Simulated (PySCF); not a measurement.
PySCF input for trifluoroiodomethane (CF3I), SMILES C(I)(F)(F)F, TDA-PBE/def2-SVPD. Geometry: r2SCAN-D4/def2-SVP. The def2 effective core potentials stand for the cores of I; spin–orbit coupling is left out.

```python
import numpy as np
from pyscf import gto, scf, dft, tdscf

mol = gto.M(
    atom='''
    F    -1.07827194   -0.62254060   -1.65482650
    C    -0.00000000   -0.00000001   -1.20112397
    F     1.07827194   -0.62254060   -1.65482650
    F     0.00000000    1.24508119   -1.65482650
    I     0.00000000    0.00000000    0.97900112
    ''',
    basis='def2-SVPD',
    ecp={'I': 'def2-svp'},
    charge=0,
    spin=0,
    symmetry=True,
    max_memory=1600,
    verbose=4,
)
mf = dft.RKS(mol, xc='pbe').density_fit(auxbasis='def2-universal-jkfit')
mf.grids.level = 3
mf.conv_tol = 1e-9
mf.max_cycle = 100
mf.kernel()
mf.grids = dft.Grids(mol).set(level=1).build(with_non0tab=True)  # coarser grid for the response kernel
td = tdscf.TDA(mf)
td.singlet = True
td.nstates = 10
td.conv_tol = 1e-4
td.positive_eig_threshold = 1e-6
td.kernel(x0=td.get_init_guess(mf, 15))
td.analyze()
tt = tdscf.TDA(mf)
tt.singlet = False
tt.nstates = 4
tt.conv_tol = 1e-4
tt.positive_eig_threshold = 1e-6
tt.kernel(x0=tt.get_init_guess(mf, 9))
tt.analyze(verbose=3)
```

Log of the run:

```
PySCF version 2.14.0

[INPUT] verbose = 4
[INPUT] num. atoms = 5
[INPUT] num. electrons = 58
[INPUT] charge = 0
[INPUT] spin (= nelec alpha-beta = 2S) = 0
[INPUT] symmetry True subgroup None
[INPUT] Mole.unit = angstrom
[INPUT] Symbol           X                Y                Z      unit          X                Y                Z       unit  Magmom
[INPUT]  1 F     -1.078271940000  -0.622540600000  -1.654826500000 AA   -2.037638654403  -1.176431235422  -3.127168868673 Bohr   0.0
[INPUT]  2 C      0.000000000000  -0.000000010000  -1.201123970000 AA    0.000000000000  -0.000000018897  -2.269795344950 Bohr   0.0
[INPUT]  3 F      1.078271940000  -0.622540600000  -1.654826500000 AA    2.037638654403  -1.176431235422  -3.127168868673 Bohr   0.0
[INPUT]  4 F      0.000000000000   1.245081190000  -1.654826500000 AA    0.000000000000   2.352862451948  -3.127168868673 Bohr   0.0
[INPUT]  5 I      0.000000000000   0.000000000000   0.979001120000 AA    0.000000000000   0.000000000000   1.850043992442 Bohr   0.0

nuclear repulsion = 283.336729570545
point group symmetry = C3v, use subgroup Cs
symmetry origin: [ 0.00000000e+00 -3.29603392e-09  8.78942190e-10]
symmetry axis x: [ 8.66025404e-01 -5.00000000e-01  9.82546490e-10]
symmetry axis y: [-0.00000000e+00  1.96509298e-09  1.00000000e+00]
symmetry axis z: [-5.00000000e-01 -8.66025404e-01  1.70182044e-09]
num. orbitals of irrep A' = 77
num. orbitals of irrep A" = 47
number of shells = 48
number of NR pGTOs = 199
number of NR cGTOs = 124
basis = def2-SVPD
ecp = {'I': 'def2-svp'}


[settings echo left out]
init E= -604.10065395667
HOMO (A") = -0.721436652797713  LUMO (A') = -0.643587976143511  gap/eV = 2.11837
cycle= 1 E= -632.630005684511  delta_E= -28.5  |g|= 3.44  |ddm|= 10.2
HOMO (A") = -0.0902264582034853  LUMO (A') = -0.0589245961223045  gap/eV = 0.85177
cycle= 2 E= -620.922825969682  delta_E= 11.7  |g|= 6.04  |ddm|= 16.5
HOMO (A") = -0.0721549511787316  LUMO (A') = -0.0333560146136058  gap/eV = 1.05577
cycle= 3 E= -633.41878474909  delta_E= -12.5  |g|= 2.26  |ddm|= 14.6
HOMO (A') = -0.32599913381619  LUMO (A') = -0.170569535988058  gap/eV = 4.22945
cycle= 4 E= -634.673112695116  delta_E= -1.25  |g|= 0.605  |ddm|= 2.89
HOMO (A') = -0.248278945727062  LUMO (A') = -0.104250603481894  gap/eV = 3.91921
cycle= 5 E= -634.750306852646  delta_E= -0.0772  |g|= 0.259  |ddm|= 0.955
HOMO (A') = -0.250694070645189  LUMO (A') = -0.101951596726813  gap/eV = 4.04749
cycle= 6 E= -634.764725967464  delta_E= -0.0144  |g|= 0.093  |ddm|= 0.309
HOMO (A') = -0.257785993412657  LUMO (A') = -0.109858279862731  gap/eV = 4.02532
cycle= 7 E= -634.766059159635  delta_E= -0.00133  |g|= 0.037  |ddm|= 0.0958
HOMO (A') = -0.259600382653918  LUMO (A') = -0.109557199940159  gap/eV = 4.08288
cycle= 8 E= -634.766399806698  delta_E= -0.000341  |g|= 0.0108  |ddm|= 0.0566
HOMO (A') = -0.258039740127892  LUMO (A') = -0.108915877880619  gap/eV = 4.05787
cycle= 9 E= -634.766444807427  delta_E= -4.5e-05  |g|= 0.000726  |ddm|= 0.0186
HOMO (A') = -0.25808653711568  LUMO (A') = -0.108915127717776  gap/eV = 4.05916
cycle= 10 E= -634.766444946796  delta_E= -1.39e-07  |g|= 0.000118  |ddm|= 0.000969
HOMO (A') = -0.258104486101345  LUMO (A') = -0.108932302633281  gap/eV = 4.05918
cycle= 11 E= -634.766444951322  delta_E= -4.53e-09  |g|= 1.29e-05  |ddm|= 0.000182
HOMO (A') = -0.258105315396673  LUMO (A') = -0.108932905065547  gap/eV = 4.05919
cycle= 12 E= -634.766444951366  delta_E= -4.4e-11  |g|= 1.34e-06  |ddm|= 1.76e-05
HOMO (A') = -0.258104715168372  LUMO (A') = -0.108932424018814  gap/eV = 4.05918
Extra cycle  E= -634.766444951369  delta_E= -2.27e-12  |g|= 1.4e-06  |ddm|= 5.27e-06
converged SCF energy = -634.766444951369
tot grids = 29112
Overwritten attributes  positive_eig_threshold  of <class 'pyscf.tdscf.rks.TDA'>


******** <class 'pyscf.tdscf.rks.TDA'> for <class 'pyscf.df.df_jk.DFSymAdaptedRKS'> ********
nstates = 10 singlet
deg_eia_thresh = 1.000e-03
wfnsym = None
conv_tol = 0.0001
eigh lindep = 1e-12
eigh level_shift = 0
eigh max_cycle = 100


Excitation energies (eV)
[4.45965847 4.45966592 7.10579069 7.10581829 7.50441483 7.54437236
 7.63597304 7.63597427 7.8481757  7.84818389]

** Singlet excitation energies and oscillator strengths **
Excited State   1:  ???      4.45966 eV    278.01 nm  f=0.0001
      29 -> 30       -0.70420
Excited State   2:  ???      4.45967 eV    278.01 nm  f=0.0001
      28 -> 30       -0.70420
Excited State   3:  ???      7.10579 eV    174.48 nm  f=0.1334
      28 -> 31       -0.70402
Excited State   4:  ???      7.10582 eV    174.48 nm  f=0.1334
      29 -> 31       -0.70402
Excited State   5:  ???      7.50441 eV    165.22 nm  f=0.1627
      27 -> 30       -0.55420
      28 -> 33       -0.15143
      28 -> 35       -0.25438
      29 -> 34       -0.15136
      29 -> 36        0.25434
Excited State   6:  ???      7.54437 eV    164.34 nm  f=0.0000
      26 -> 30        0.70702
Excited State   7:  ???      7.63597 eV    162.37 nm  f=0.0089
      29 -> 32       -0.70586
Excited State   8:  ???      7.63597 eV    162.37 nm  f=0.0089
      28 -> 32       -0.70585
Excited State   9:  ???      7.84818 eV    157.98 nm  f=0.0000
      28 -> 34        0.49775
      29 -> 33        0.49800
Excited State  10:  ???      7.84818 eV    157.98 nm  f=0.0000
      28 -> 33       -0.49790
      29 -> 34        0.49785

** Transition electric dipole moments (AU) **
state          X           Y           Z        Dip. S.      Osc.
  1         0.0237     -0.0137      0.0000      0.0007      0.0001
  2         0.0137      0.0237     -0.0000      0.0007      0.0001
  3        -0.4377     -0.7580     -0.0000      0.7662      0.1334
  4        -0.7580      0.4376     -0.0000      0.7661      0.1334
  5         0.0000      0.0000     -0.9406      0.8848      0.1627
  6        -0.0000      0.0000      0.0000      0.0000      0.0000
  7        -0.1889      0.1091     -0.0000      0.0476      0.0089
  8        -0.1091     -0.1889      0.0000      0.0476      0.0089
  9         0.0076      0.0131      0.0000      0.0002      0.0000
 10        -0.0131      0.0076      0.0001      0.0002      0.0000

WARN: ECP detected. Skipping calculation of transition velocity and magnetic dipole moments, which have not yet been implemented.



******** <class 'pyscf.tdscf.rks.TDA'> for <class 'pyscf.df.df_jk.DFSymAdaptedRKS'> ********
nstates = 4 triplet
deg_eia_thresh = 1.000e-03
wfnsym = None
conv_tol = 0.0001
eigh lindep = 1e-12
eigh level_shift = 0
eigh max_cycle = 100


Excitation energies (eV)
[3.75036546 3.75037364 5.58049682 6.86769415]

** Triplet excitation energies and oscillator strengths **
Excited State   1:  ???      3.75037 eV    330.59 nm  f=0.0000
Excited State   2:  ???      3.75037 eV    330.59 nm  f=0.0000
Excited State   3:  ???      5.58050 eV    222.17 nm  f=0.0000
Excited State   4:  ???      6.86769 eV    180.53 nm  f=0.0000
```

Self-consistency was reached.

Cost: about 30 core-seconds (a rough figure).
